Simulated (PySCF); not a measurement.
Gas-phase reaction: 2 AlCH3 + 5 C2H4 = 2 AlH(CH3)2 + 2 C4H6 (butadiene)

Computed with PySCF and rigid-rotor harmonic-oscillator thermochemistry at 1 bar. † marks an energy on the PBE0/def2-TZVP geometry and frequencies; other levels use their own. 6-31G* has spherical d functions here. All species are closed-shell singlets. B3LYP is the form with VWN-RPA correlation. AlCH3, AlH(CH3)2: computed as isolated molecules; such fragments, hydroxides, amides, oligomers or adducts are transient or little studied in the gas.

```json
[
 {"level": "B3LYP/6-31G*", "ΔH°(298 K), kJ": "(withheld)"},
 {"level": "BLYP/def2-TZVP†", "ΔH°(298 K), kJ": "-333"},
 {"level": "HF/6-31G*", "ΔH°(298 K), kJ": "(withheld)"},
 {"level": "HF/def2-TZVP†", "ΔH°(298 K), kJ": "-328"},
 {"level": "PBE/def2-SVP", "ΔH°(298 K), kJ": "-435"},
 {"level": "PBE/def2-TZVP†", "ΔH°(298 K), kJ": "(withheld)"},
 {"level": "PBE0/def2-SVP†", "ΔH°(298 K), kJ": "-449"},
 {"level": "PBE0/def2-TZVP", "ΔH°(298 K), kJ": "(withheld)"},
 {"level": "r2SCAN/def2-TZVP†", "ΔH°(298 K), kJ": "-458"},
 {"level": "LDA/def2-TZVP†", "ΔH°(298 K), kJ": "-505"},
 {"level": "ωB97X-V/def2-TZVP†", "ΔH°(298 K), kJ": "-430"}
]
```

Task: What belongs in the gaps?

Result: 
- B3LYP/6-31G*, ΔH°(298 K), kJ: -380
- HF/6-31G*, ΔH°(298 K), kJ: -341
- PBE/def2-TZVP†, ΔH°(298 K), kJ: -405
- PBE0/def2-TZVP, ΔH°(298 K), kJ: -422
